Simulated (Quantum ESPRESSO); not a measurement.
Cs2YTlI6, space group Fm-3m (No. 225):

```xyz
10
Lattice="0.0000 6.4214 6.4214 6.4214 0.0000 6.4214 6.4214 6.4214 0.0000" Properties=species:S:1:pos:R:3 pbc="T T T"
Cs     9.6321     9.6321     9.6321
Cs     3.2107     3.2107     3.2107
Y      0.0000     0.0000     0.0000
Tl     6.4214     6.4214     6.4214
I      3.0297     6.4214     6.4214
I      9.8130     6.4214     6.4214
I      6.4214     3.0297     6.4214
I      6.4214     9.8130     6.4214
I      6.4214     6.4214     3.0297
I      6.4214     6.4214     9.8130
```
Geometry: a computed entry of the Materials Project; it was not checked against measured cells. It is Cs2YTlI6 in Fm-3m; whether this form has been observed was not checked. Stability against distortions was not tested. The run has no spin polarisation.

```csv
site,Wyckoff letter,site symmetry
Cs,c,-43m
Y,a,m-3m
Tl,b,m-3m
I,e,4mm
```

Cores are frozen. I had no test against all-electron runs. Spin–orbit coupling is left out, a limit on I.

Where does symmetry force the field gradient to vanish or to be axial, and what does a PBE PAW density (pw.x of a modified build of Quantum ESPRESSO, JTH datasets) with the all-electron reconstruction of Petrilli and co-workers give?


```
site                                by symmetry  Vzz (a.u.)   η_Q
----  -----------------------------------------  ----------  ----
Cs                        vanishes (cubic site)           0     –
Y                         vanishes (cubic site)           0     –
Tl                        vanishes (cubic site)           0     –
I     axial, η = 0 (an axis of order 3 or more)       1.988  0.00
```
